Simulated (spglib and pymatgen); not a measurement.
## BaYF$_{5}$: a form to analyse

```yaml
crystal:
  lattice:
    - [2.21312, -8.09481, 0.00000]
    - [2.21312, 8.09481, 0.00000]
    - [-0.26511, 0.00000, 5.87188]
  atoms:
    - { symbol: Ba, position: [0.32745, 0.67255, 0.75000] }
    - { symbol: Ba, position: [0.67255, 0.32745, 0.25000] }
    - { symbol: Y, position: [0.07385, 0.92615, 0.75000] }
    - { symbol: Y, position: [0.92615, 0.07385, 0.25000] }
    - { symbol: F, position: [0.19243, 0.26077, 0.59245] }
    - { symbol: F, position: [0.80757, 0.73923, 0.40755] }
    - { symbol: F, position: [0.73923, 0.80757, 0.90755] }
    - { symbol: F, position: [0.26077, 0.19243, 0.09245] }
    - { symbol: F, position: [0.82832, 0.19534, 0.01197] }
    - { symbol: F, position: [0.17168, 0.80466, 0.98803] }
    - { symbol: F, position: [0.80466, 0.17168, 0.48803] }
    - { symbol: F, position: [0.19534, 0.82832, 0.51197] }
    - { symbol: F, position: [0.61783, 0.38217, 0.75000] }
    - { symbol: F, position: [0.38217, 0.61783, 0.25000] }
```

Task: Compute the reciprocal basis b1, b2, b3 (a_i·b_j = 2π δ_ij).

Result: rows in 1/Å:
```
 1.4195  -0.3881   0.0641
 1.4195   0.3881   0.0641
 0.0000   0.0000   1.0700
```

Zone volume 1.179 Å⁻³.

Task: How many irreducible k-points remain of a Γ-centred 10×10×8 mesh, with time reversal?

Result: 227 of 800.

Structure: Materials Project mp-752675, relaxed with DFT. Analysis: spglib and pymatgen, 0.01 Å.
